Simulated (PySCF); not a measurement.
Gas-phase reaction: Sb + 3 HBr = SbBr₃ + 3 H

Method: PySCF energies plus ideal-gas RRHO corrections (1 bar). † marks an energy on the PBE0/def2-TZVP geometry and frequencies; other levels use their own. MP2 and CCSD(T) freeze the core. Open shells (unrestricted): Sb (multiplicity 4), H (multiplicity 2); the rest are closed-shell singlets. B3LYP is the form with VWN-RPA correlation. Sb: scalar-relativistic def2 core potential, no spin-orbit coupling. Br: all electrons, no relativistic terms. MP2 isn't extrapolated to the basis-set limit. CCSD(T) isn't extrapolated to the basis-set limit.

```csv
level,"ΔH°(298 K), kJ"
B3LYP/def2-TZVP†,(withheld)
CCSD(T)/def2-TZVPP†,(withheld)
MP2/def2-TZVPP†,305
PBE/def2-SVP,265
PBE/def2-TZVP†,(withheld)
PBE0/def2-SVP†,301
PBE0/def2-TZVP,(withheld)
ωB97M-V/def2-TZVP†,304
```

### Question
What belongs in the gaps?

### Answer

- B3LYP/def2-TZVP†, ΔH°(298 K), kJ: 311
- CCSD(T)/def2-TZVPP†, ΔH°(298 K), kJ: 351
- PBE/def2-TZVP†, ΔH°(298 K), kJ: 251
- PBE0/def2-TZVP, ΔH°(298 K), kJ: 277
